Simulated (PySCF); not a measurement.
Species: H$_{5}$BSi$_{2}$, SMILES `B1[SiH2][SiH2]1` (charge 0, multiplicity 1).

Q: What is the computed LUMO, HOMO–LUMO gap and HOMO (PBE0-D3(BJ)/def2-TZVP run with PySCF)?

A: 
```json
{
  "LUMO": "-1.67 eV",
  "HOMO–LUMO gap": "5.02 eV",
  "HOMO": "-6.70 eV"
}
```
